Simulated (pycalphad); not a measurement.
CALPHAD calculation (pycalphad, COST 507 light-alloy database (1999)), 1 atm. The data set is of 1999 and partly superseded.

Molar enthalpy of Al-73.6Sn (at.%) in equilibrium (SER reference):

```json
[
 {"T (°C)": "1327", "H (kJ/mol)": "48.63", "phases": "LIQUID"},
 {"T (°C)": "1247", "H (kJ/mol)": "46.28", "phases": "LIQUID"},
 {"T (°C)": "1167", "H (kJ/mol)": "43.94", "phases": "LIQUID"},
 {"T (°C)": "1087", "H (kJ/mol)": "41.59", "phases": "LIQUID"},
 {"T (°C)": "1007", "H (kJ/mol)": "39.25", "phases": "LIQUID"},
 {"T (°C)": "927", "H (kJ/mol)": "36.90", "phases": "LIQUID"},
 {"T (°C)": "847", "H (kJ/mol)": "34.56", "phases": "LIQUID"},
 {"T (°C)": "767", "H (kJ/mol)": "32.21", "phases": "LIQUID"},
 {"T (°C)": "687", "H (kJ/mol)": "29.86", "phases": "LIQUID"},
 {"T (°C)": "607", "H (kJ/mol)": "27.52", "phases": "LIQUID"},
 {"T (°C)": "567", "H (kJ/mol)": "26.36", "phases": "LIQUID"},
 {"T (°C)": "527", "H (kJ/mol)": "25.21", "phases": "LIQUID"},
 {"T (°C)": "447", "H (kJ/mol)": "20.68", "phases": "LIQUID + FCC_A1"},
 {"T (°C)": "367", "H (kJ/mol)": "16.52", "phases": "LIQUID + FCC_A1"},
 {"T (°C)": "287", "H (kJ/mol)": "13.29", "phases": "LIQUID + FCC_A1"},
 {"T (°C)": "207", "H (kJ/mol)": "5.20", "phases": "BCT_A5 + FCC_A1"},
 {"T (°C)": "167", "H (kJ/mol)": "3.98", "phases": "BCT_A5 + FCC_A1"},
 {"T (°C)": "127", "H (kJ/mol)": "2.80", "phases": "BCT_A5 + FCC_A1"}
]
```

Cooling from 527 °C to 207 °C, across the freezing range, releases 20.0 kJ/mol, or 212 J/g. The slope is 29 J/(mol K) in the liquid and 31 J/(mol K) just below the solidus, where it includes any heat of precipitation. Liquidus 499 °C, solidus 229 °C. Changes were sought between steps of 40 K, so a narrower field can be missed.

FCC_A1 is fcc; BCT_A5 is bct (Sn).
